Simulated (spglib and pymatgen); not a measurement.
**Ho$_{3}$Ga$_{8}$Rh$_{3}$: a form to analyse**

Given:

```yaml
crystal:
  lattice:
    - [-2.09813, 4.95205, 6.12426]
    - [2.09813, -4.95205, 6.12426]
    - [2.09813, 4.95205, -6.12426]
  atoms:
    - { symbol: Ho, position: [0.50000, 0.50000, 0.00000] }
    - { symbol: Ho, position: [0.17226, 0.17226, 0.00000] }
    - { symbol: Ho, position: [0.82774, 0.82774, 0.00000] }
    - { symbol: Ga, position: [0.66110, 0.37504, 0.28606] }
    - { symbol: Ga, position: [0.33890, 0.62496, 0.71394] }
    - { symbol: Ga, position: [0.08898, 0.37504, 0.71394] }
    - { symbol: Ga, position: [0.91102, 0.62496, 0.28606] }
    - { symbol: Ga, position: [0.53655, 0.16491, 0.37164] }
    - { symbol: Ga, position: [0.46345, 0.83509, 0.62836] }
    - { symbol: Ga, position: [0.79327, 0.16491, 0.62836] }
    - { symbol: Ga, position: [0.20673, 0.83509, 0.37164] }
    - { symbol: Rh, position: [0.00000, 0.50000, 0.50000] }
    - { symbol: Rh, position: [0.21469, 0.00000, 0.21469] }
    - { symbol: Rh, position: [0.78531, 0.00000, 0.78531] }
```

**Question.** Determine the space group and list the independent atoms.

**Answer.** Orthorhombic, point group mmm, Pearson symbol oI28; the primitive cell holds 14 atoms. Sites, in one of the equivalent choices of origin:

Space group Immm (No. 71); a = 4.196 Å, b = 9.904 Å, c = 12.249 Å, α = β = γ = 90.00°

| atom | site | symmetry | x | y | z |
|---|---|---|---|---|---|
| Ho | 2c | mmm | 0.0000 | 0.0000 | 0.5000 |
| Ho | 4i | mm2 | 0.0000 | 0.0000 | 0.1723 |
| Ga | 8l | m.. | 0.0000 | 0.2861 | 0.3750 |
| Ga | 8l | m.. | 0.0000 | 0.3716 | 0.1649 |
| Rh | 2b | mmm | 0.5000 | 0.0000 | 0.0000 |
| Rh | 4g | m2m | 0.0000 | 0.2147 | 0.0000 |

The structure is the DFT-relaxed one (GGA, GGA+U or r2SCAN) of Materials Project entry mp-1104770. (spglib and pymatgen; tolerance 0.01 Å.)
